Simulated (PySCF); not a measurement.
Ligand exchange on a metal centre used in film growth or etching (Hf OH-NH2). Isolated molecules, 0 K electronic values unless said otherwise. One relaxed conformer stands for each flexible species; it need not be the lowest.

Method: PySCF 2.14.0 with TPSSh-D3(BJ)/def2-TZVP // BP86-D3(BJ)/def2-SVP. 

| species | mean distance from the central atom to its bonded neighbours (Å) | LUMO (eV) |
|---|---|---|
| 0 of 4 OH replaced by NH2 ([Hf(OH)4]) | 1.942 | -0.13 |
| 2 of 4 OH replaced by NH2 ([Hf(OH)2(NH2)2]) | (withheld) | -0.16 |
| 3 of 4 OH replaced by NH2 ([Hf(OH)(NH2)3]) | 2.031 | -0.09 |
| 4 of 4 OH replaced by NH2 ([Hf(NH2)4]) | (withheld) | -0.10 |

Task: Fill in the missing entries.

Result: 
- 2 of 4 OH replaced by NH2 ([Hf(OH)2(NH2)2]), mean distance from the central atom to its bonded neighbours (Å): 2.006
- 4 of 4 OH replaced by NH2 ([Hf(NH2)4]), mean distance from the central atom to its bonded neighbours (Å): 2.059
